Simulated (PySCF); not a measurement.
Gas-phase reaction: 4 C₂H₃Cl = 4 CHCl + C₄H₈ (cyclic)

Energies from PySCF (xtb for GFN2), thermal terms from the rigid-rotor harmonic-oscillator model, ideal gas at 1 bar. † marks an energy on the PBE0/def2-TZVP geometry and frequencies; other levels use their own. 6-31G* has spherical d functions here. All species are closed-shell singlets. The harmonic model lacks anharmonicity and excited electronic states, which grow with temperature; levels with a mode under 35 cm⁻¹ are left out.

ΔH° and ΔS° at 298 K: GFN2-xTB 1114 kJ, 147 J/K; HF/6-31G* 1141 kJ, 152 J/K; HF/def2-TZVP† 1123 kJ, 148 J/K.

**Question.** With the heat capacities included, give log10 K (1 bar) at 500, 600, 1000, 1400, 1800 K from GFN2-xTB, HF/6-31G*, HF/def2-TZVP†.

**Answer.** 
| T (K) | GFN2-xTB | HF/6-31G* | HF/def2-TZVP† |
|---|---|---|---|
| 500 | -108.8 | -111.2 | -109.6 |
| 600 | -89.4 | -91.3 | -90.1 |
| 1000 | -50.8 | -51.6 | -51.0 |
| 1400 | -34.3 | -34.6 | -34.3 |
| 1800 | -25.2 | -25.2 | -25.1 |
